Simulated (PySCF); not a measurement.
Gas-phase reaction: Cl + HCl + C ⇌ CHCl2

Computed with PySCF and rigid-rotor harmonic-oscillator thermochemistry at 1 bar. † marks an energy on the PBE0/def2-TZVP geometry and frequencies; other levels use their own. 6-31G* has spherical d functions here. Open shells (unrestricted): Cl (multiplicity 2, electronic degeneracy 6), C (multiplicity 3, electronic degeneracy 9), CHCl2 (multiplicity 2); the rest are closed-shell singlets. Spin-orbit splitting is ignored; it lowers the true energy and changes the entropy of Cl, C. B3LYP is the form with VWN-RPA correlation. CHCl2: computed as isolated molecules; such fragments, hydroxides, amides, oligomers or adducts are transient or little studied in the gas. The harmonic model lacks anharmonicity and excited electronic states, which grow with temperature; levels with a mode under 35 cm⁻¹ are left out.

ΔH° and ΔS° at 298 K: B3LYP/6-31G* -659 kJ, -232 J/K; BLYP/def2-TZVP† -660 kJ, -231 J/K; M06-2X/def2-TZVP† -670 kJ, -231 J/K; PBE/def2-SVP -737 kJ, -231 J/K; PBE0/def2-QZVP† -698 kJ, -231 J/K; PBE0/def2-TZVP -700 kJ, -231 J/K.

**Question.** With the heat capacities included, give log10 K (1 bar) at 500, 800, 1000, 2000, 2500 K from B3LYP/6-31G*, BLYP/def2-TZVP†, M06-2X/def2-TZVP†, PBE/def2-SVP, PBE0/def2-QZVP†, PBE0/def2-TZVP.

**Answer.** 
```csv
T (K),B3LYP/6-31G*,BLYP/def2-TZVP†,M06-2X/def2-TZVP†,PBE/def2-SVP,PBE0/def2-QZVP†,PBE0/def2-TZVP
500,56.7,56.7,57.9,64.9,60.7,60.9
800,30.7,30.8,31.5,35.9,33.2,33.4
1000,22.0,22.1,22.6,26.2,24.1,24.2
2000,4.7,4.8,5.0,6.8,5.7,5.8
2500,1.2,1.3,1.5,3.0,2.1,2.1
```
